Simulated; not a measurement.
Series CXY, Y = methyl, computed as singlets and as triplets. All species are isolated molecules in the gas phase. One relaxed conformer stands for each flexible species; it need not be the lowest. Strings in code marks are SMILES.

Quantity: adiabatic spin-state energy, in eV. The DFT solution of `C[C]C`, `C[C][AlH2]`, `C[C][SiH3]` and `[CH]C` is unstable or spin-contaminated; the geometry comes from it. HF references are unrestricted for open shells and restricted for singlets. The restricted reference of `C[C]C`, `C[C][SiH3]`, `C[C][AlH2]` and `[CH]C` is unstable towards unrestricted orbitals.

Level 1: frozen-core CCSD(T)/cc-pVDZ // B3LYP-D3(BJ)/def2-TZVP
Level 2: BLYP/cc-pVTZ // B3LYP-D3(BJ)/def2-TZVP
Level 3: PBE0/cc-pVTZ // B3LYP-D3(BJ)/def2-TZVP
Level 4: r2SCAN/cc-pVTZ // B3LYP-D3(BJ)/def2-TZVP

```json
[
 {"species": "`C[C]C`: multiplicity 3 minus multiplicity 1", "level 1": "-0.071", "level 2": "0.075", "level 3": "-0.178", "level 4": "[?]"},
 {"species": "`C[C]N`: multiplicity 3 minus multiplicity 1", "level 1": "1.57", "level 2": "1.60", "level 3": "[?]", "level 4": "[?]"},
 {"species": "`C[C][AlH2]`: multiplicity 3 minus multiplicity 1", "level 1": "-0.66", "level 2": "-0.44", "level 3": "-0.72", "level 4": "[?]"},
 {"species": "`C[C][SiH3]`: multiplicity 3 minus multiplicity 1", "level 1": "-0.69", "level 2": "-0.58", "level 3": "[?]", "level 4": "-0.95"},
 {"species": "`[CH]C`: multiplicity 3 minus multiplicity 1", "level 1": "-0.283", "level 2": "-0.139", "level 3": "-0.418", "level 4": "-0.58"}
]
```

Task: Some entries are withheld; supply them.

Result: 
- `C[C]C`: multiplicity 3 minus multiplicity 1, level 4: -0.317
- `C[C]N`: multiplicity 3 minus multiplicity 1, level 3: 1.41
- `C[C]N`: multiplicity 3 minus multiplicity 1, level 4: 1.28
- `C[C][AlH2]`: multiplicity 3 minus multiplicity 1, level 4: -0.79
- `C[C][SiH3]`: multiplicity 3 minus multiplicity 1, level 3: -0.83
